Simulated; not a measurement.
Consider GeBrCl (2H monolayer (Janus)).

The cell holds 3 atoms: 1 Ge, 1 Cl and 1 Br. Cell: a = 3.775 Å, b = 3.775 Å, c = 30.000 Å, α = 90.0°, β = 90.0°, γ = 120.0°. Vacuum lies along c.

```xyz
3
Lattice="3.7755 0.0000 0.0000 -1.8877 3.2697 0.0000 0.0000 0.0000 30.0000" Properties=species:S:1:pos:R:3
Ge    0.0000    2.1798   15.0902
Cl    1.8877    1.0899   16.6901
Br    1.8877    1.0899   13.3099
```

The structure was relaxed with PBEsol. The runs that relaxed it are not among those shown. PAW set soft_2, made with PBE.

Gaps computed with an electronic-structure code without a self-energy: PBEsol 2.58 eV, r2SCAN 2.84 eV, HSE06 3.42 eV and PBE0 4.13 eV.

Q: What gap should G0W0 on PBEsol give (6×6×1 mesh, 492 empty bands, screening to 70 eV, default PAW files)?

About 4.18 eV: on its mesh the run moves the gap from 2.62 eV by +1.55 eV. A band edge moves to another state on the way. Among the scalar-relativistic levels given, PBE0 is nearest (−0.05 eV). Bands and cutoff are finite, so the gap is not at the basis limit. The miss can reach some tenths of an eV and take either sign; the mesh is an error of its own. The mesh in the plane is coarse for a sheet; gap and any exciton binding can still move on denser ones. The many-body steps are scalar-relativistic: spin-orbit coupling is not in them.

Wall times in the study that this comes from, which may hold more runs than are used here (GeBrCl, 3 atoms), all on 8 threads of Arm Neoverse V2, shared host:

| run | level | k-mesh | cutoff | empty bands | screening cutoff | frequencies | wall time |
| --- | --- | --- | --- | --- | --- | --- | --- |
| SCF and bands | PBEsol | 6×6×1 | 420 eV | – | – | – | 2.2 s |
| G0W0 | PBEsol | 6×6×1 | 420 eV | 492 | 70 eV | contour deformation | 2.2 min |
| SCF and bands | HSE06 | 6×6×1 | 420 eV | – | – | – | 43 s |
| SCF and bands | r2SCAN | 9×9×1 | 500 eV | – | – | – | 4.6 s |
| SCF and bands | PBE0 | 6×6×1 | 420 eV | – | – | – | 42 s |

[Paths, hosts, dates, memory and timing lines, banners, echoed tables and standing remarks are left out of the program output.]

[Logs are printed without paths, hosts, clocks, repeated set-up lines and the standing remarks that a program may print on its own settings, such as how far it seeks lower states.]

[Runs of the session that timed out or met a known fault of the program may be left out.]

[Cells called generated may have been cut or substituted from an entry of the Crystallography Open Database or the Materials Project.]

[Hosts, paths, dates, database ids (printed as entryN), source tags and the programs' standing remarks are cut or masked in the printed files.]
